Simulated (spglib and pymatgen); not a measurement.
Space group P-3m1 (No. 164); a = b = 4.8653 Å, c = 7.9460 Å, α = β = 90.00°, γ = 120.00°

```csv
atom,site,symmetry,x,y,z
Hf,2d,3m.,0.6667,0.3333,0.4346
Ta,2d,3m.,0.6667,0.3333,0.0589
Fe,1b,-3m.,0.0000,0.0000,0.5000
Fe,1a,-3m.,0.0000,0.0000,0.0000
Fe,6i,.m.,0.1682,0.3364,0.2453
```

All Fe atoms are moved by 0.15 Å along [111], the rest is kept.

**Question.** Give the symmetry of the changed crystal and its independent sites.

**Answer.** Triclinic, point group 1 (order 1, from 12), Pearson symbol aP12. (No energy is implied.) Sites in one of the equivalent settings:

Space group P1 (No. 1); a = b = 4.8653 Å, c = 7.9460 Å, α = β = 90.00°, γ = 120.00°

| atom | site | symmetry | x | y | z |
|---|---|---|---|---|---|
| Hf | 1a | 1 | 0.6667 | 0.3333 | 0.4346 |
| Hf | 1a | 1 | 0.3333 | 0.6667 | 0.5654 |
| Ta | 1a | 1 | 0.3333 | 0.6667 | 0.9411 |
| Ta | 1a | 1 | 0.6667 | 0.3333 | 0.0589 |
| Fe | 1a | 1 | 0.0161 | 0.0161 | 0.5161 |
| Fe | 1a | 1 | 0.0161 | 0.0161 | 0.0161 |
| Fe | 1a | 1 | 0.6797 | 0.8479 | 0.2614 |
| Fe | 1a | 1 | 0.3525 | 0.1843 | 0.7708 |
| Fe | 1a | 1 | 0.1843 | 0.8479 | 0.2614 |
| Fe | 1a | 1 | 0.8479 | 0.1843 | 0.7708 |
| Fe | 1a | 1 | 0.1843 | 0.3525 | 0.2614 |
| Fe | 1a | 1 | 0.8479 | 0.6797 | 0.7708 |

Coordinates from mp-1224427 of the Materials Project (computed, not measured). Worked out with spglib and pymatgen to 0.01 Å.
